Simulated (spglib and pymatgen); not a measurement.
Simulated powder pattern, Cu Kα1, λ = 1.54056 Å (kinematic, ideal powder, no thermal factors, no anomalous dispersion; the 14 strongest lines at most, above 1 %, up to 2θ = 90°):

| 2θ (°) | I/Imax (%) |
|---|---|
| 20.35 | 51 |
| 22.55 | 50 |
| 22.62 | 47 |
| 24.37 | 96 |
| 26.74 | 56 |
| 27.95 | 77 |
| 27.98 | 100 |
| 32.97 | 35 |
| 33.04 | 25 |
| 41.40 | 35 |
| 41.50 | 45 |
| 45.88 | 26 |
| 46.88 | 33 |
| 56.28 | 25 |

**Question.** To which candidate does the pattern belong?
A) GaPO4, P3₁21 (No. 152), a = b = 4.8963 Å, c = 11.0897 Å, α = β = 90.00°, γ = 120.00°
B) FePO4, P6₄22 (No. 181), a = b = 5.3138 Å, c = 11.7111 Å, α = β = 90.00°, γ = 120.00°
C) TlPO4, P2₁/c (No. 14), a = 4.6714 Å, b = 4.5688 Å, c = 14.5957 Å, α = γ = 90.00°, β = 90.19°
D) TlCrO3, Pnma (No. 62), a = 5.5218 Å, b = 7.8191 Å, c = 5.4168 Å, α = β = γ = 90.00°

**Answer.** C, TlPO4, P2₁/c (No. 14), a = 4.6714 Å, b = 4.5688 Å, c = 14.5957 Å, α = γ = 90.00°, β = 90.19°

Other candidates: GaPO4, DFT-relaxed, Materials Project mp-4122; TlCrO3, DFT-relaxed, Materials Project mp-1105306; FePO4, DFT-relaxed, Materials Project mp-19752.

Structure: Materials Project mp-734337, relaxed with DFT. Worked out with spglib and pymatgen to 0.01 Å.
